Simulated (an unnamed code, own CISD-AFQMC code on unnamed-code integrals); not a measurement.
H3BOSi, SMILES `B[Si]O` (lower singlet) (charge 0, multiplicity 1). This singlet lies 0.48 eV below the relaxed triplet at the level frozen-core CCSD(T)/cc-pVTZ // PBE0-D3(BJ)/def2-TZVP (unnamed code).

Cartesian coordinates (Å):
SMILES: B[Si]O
```xyz
6

B      1.1580     0.2649     0.2124
Si    -0.4057    -0.8650    -0.3837
O     -1.6599    -0.0501     0.3485
H      1.8188    -0.0352     1.1691
H      1.6080     1.1303    -0.4880
H     -2.5192    -0.4448     0.1799
```
Charge 0, multiplicity 1.

Frozen-core correlation energies in cc-pVDZ at a geometry from PBE0-D3(BJ)/def2-TZVP, on an HF energy of -390.18024 Ha (<S^2> = 0.00, restricted and unstable towards unrestricted orbitals). Wave-function levels are from the unnamed code, the walk from an own CISD-AFQMC code on the unnamed code integrals (time step 0.005/Ha, trial state from CCSD amplitudes, largest double 0.08).

```json
[
 {"level": "MP2", "correlation energy (mHa)": "-348.0"},
 {"level": "CCSD", "correlation energy (mHa)": "-386.5"},
 {"level": "CCSD(T)", "correlation energy (mHa)": "-396.6"},
 {"level": "CCSDT(Q)", "correlation energy (mHa)": "-398.8"}
]
```

**Question.** What correlation energy does phaseless AFQMC give, and where does it lie among these levels?

**Answer.** -398.1 ± 0.4 mHa (one standard error). AFQMC minus each level: MP2 -50.1 mHa, CCSD -11.6 mHa, CCSD(T) -1.5 mHa, CCSDT(Q) +0.7 mHa.
